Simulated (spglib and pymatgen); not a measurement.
An unreduced description of a crystal follows.

```yaml
crystal:
  lattice:
    - [4.28913, 0.00000, 5.43977]
    - [4.19043, 2.63717, 0.00000]
    - [-4.19043, 2.63717, 0.00000]
  atoms:
    - { symbol: B, position: [0.58148, 0.38163, 0.48708] }
    - { symbol: B, position: [0.13402, 0.17097, 0.69774] }
    - { symbol: B, position: [0.63402, 0.32367, 0.85044] }
    - { symbol: B, position: [0.08148, 0.53433, 0.63978] }
    - { symbol: Ni, position: [0.40768, 0.33314, 0.99879] }
    - { symbol: Ni, position: [0.90768, 0.02262, 0.68827] }
    - { symbol: Ni, position: [0.80782, 0.37216, 0.33873] }
    - { symbol: Ni, position: [0.30782, 0.68268, 0.64925] }
    - { symbol: Y, position: [0.35775, 0.98395, 0.30006] }
    - { symbol: Y, position: [0.85775, 0.72135, 0.03746] }
```

Problem. Reduce this cell to its standard setting and name the space group.

Solution. Monoclinic, point group 2/m, Pearson symbol mS20; the primitive cell holds 10 atoms. Sites, in one of the equivalent choices of origin:

Space group C2/c (No. 15); a = 8.3809 Å, b = 5.2743 Å, c = 6.8069 Å, α = 90.00°, β = 126.95°, γ = 90.00°

| atom | site | symmetry | x | y | z |
|---|---|---|---|---|---|
| Y | 4e | 2 | 0.0000 | 0.1187 | 0.2500 |
| Ni | 8f | 1 | 0.3752 | 0.0947 | 0.2999 |
| B | 8f | 1 | 0.1709 | 0.3264 | 0.0263 |

The structure is the DFT-relaxed one (GGA, GGA+U or r2SCAN) of Materials Project entry mp-1079994. By spglib and pymatgen, symprec 0.01 Å.
